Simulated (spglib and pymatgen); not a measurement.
# VSO$_{5}$: one structure

Consider the following.

```
VSO5
1.0
    6.25655     0.00000     0.00000
    0.00000     6.25655     0.00000
    0.00000     0.00000     3.96704
V S O
2 2 10
Direct
  0.50000   0.00000   0.62519
  0.00000   0.50000   0.37481
  0.00000   0.00000   0.50000
  0.50000   0.50000   0.50000
  0.31231   0.46689   0.28460
  0.03311   0.81231   0.28460
  0.68769   0.53311   0.28460
  0.96689   0.18769   0.28460
  0.18769   0.03311   0.71540
  0.46689   0.68769   0.71540
  0.81231   0.96689   0.71540
  0.53311   0.31231   0.71540
  0.00000   0.50000   0.78248
  0.50000   0.00000   0.21752
```

Find the space group, the conventional cell and the occupied Wyckoff positions.

Tetragonal, point group 4/m, Pearson symbol tP14; the primitive cell holds 14 atoms. Sites, in one of the equivalent choices of origin:

Space group P4/n, origin choice 1 (No. 85); a = b = 6.2565 Å, c = 3.9670 Å, α = β = γ = 90.00°

```json
[
 {"atom": "V", "site": "2c", "symmetry": "4..", "x": "0.0000", "y": "0.5000", "z": "0.3748"},
 {"atom": "S", "site": "2b", "symmetry": "-4..", "x": "0.5000", "y": "0.5000", "z": "0.5000"},
 {"atom": "O", "site": "8g", "symmetry": "1", "x": "0.1877", "y": "0.0331", "z": "0.7154"},
 {"atom": "O", "site": "2c", "symmetry": "4..", "x": "0.5000", "y": "0.0000", "z": "0.2175"}
]
```

Structure: Materials Project mp-19277, relaxed with DFT. Worked out with spglib and pymatgen to 0.01 Å.
